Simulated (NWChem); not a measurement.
```tsv
	SMILES	formula	geometry optimised at
A	C1CCCCCCC1	C8H16	PBE0/def2-SVP
B	[SiH](F)(F)C=O	CH2F2OSi	PBE-D3(BJ)/def2-SVP
C	C1C[Se]C1	C3H6Se	PBE0/def2-SVP
D	C(=C)[Se]C	C3H6Se	PBE0/def2-SVP
```

Question: Rank by dipole moment, lowest first, as NWChem gives it at PW6B95/def2-SVP. Flexible species stand in one conformer each, which need not be the lowest.

Answer: A (0.06 D), B (0.33 D), D (1.30 D), C (1.61 D)
